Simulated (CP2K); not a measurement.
Band structure of TiO (P1, 2 atoms in the cell).

```
TiO
1.0
    2.81016     0.00000     0.00000
   -1.40508     2.43367     0.00000
    0.00000     0.00000     2.82385
Ti O
1 1
Direct
  0.67449   0.34185   0.99254
  0.99218   0.99149   0.50746
```

Method of the run: CP2K with PBEsol, GPW, DZVP-MOLOPT-PBE-GTH basis, GTH-PBE potentials (POTENTIAL_UZH).

Settings: CUTOFF = 600 Ry; REL_CUTOFF = 50 Ry; SMEAR/METHOD = FERMI_DIRAC; ELECTRONIC_TEMPERATURE = 1160.45 K; KPOINTS/SCHEME = MONKHORST-PACK 11 11 10; GAMMA_CENTERED = T; XC_FUNCTIONAL = PBE:PBESOL; Ti/BASIS_SET = DZVP-MOLOPT-PBE-GTH-q12; Ti/POTENTIAL = GTH-PBE-q12; O/BASIS_SET = DZVP-MOLOPT-PBE-GTH-q6; O/POTENTIAL = GTH-PBE-q6; METHOD = GPW; EPS_DEFAULT = 1e-10; EXTRAPOLATION = USE_GUESS.

The starting cell comes from a database of computed structures (which also holds hypothetical and non-ambient phases and stackings), without a prior relaxation at this level. Its atoms were displaced at random from the sites of space group no. 187. Spin polarisation is off, so a magnetic state, if there is one, cannot be reached. Values carry the incompleteness of an atom-centred basis. The potentials were made for another functional than the one used.

Levels in eV from the Fermi level, bands 6 to 11:
```tsv
point	6	7	8	9	10	11
Γ	-5.64	-5.61	-5.44	-2.94	1.43	1.71
M	-8.96	-6.42	-5.40	-2.44	1.66	2.04
K	-7.99	-7.38	-6.52	-0.20	0.59	0.88
A	-9.36	-5.43	-5.11	0.02	0.05	0.86
L	-8.10	-7.95	-6.68	-0.61	1.79	3.01
H	-8.71	-7.80	-6.26	-0.28	1.93	2.79
```

Bands cross the Fermi level along this path, so the cell is metallic at this level.

Higher empty bands are left out: an atom-centred basis made for the valence describes them poorly.
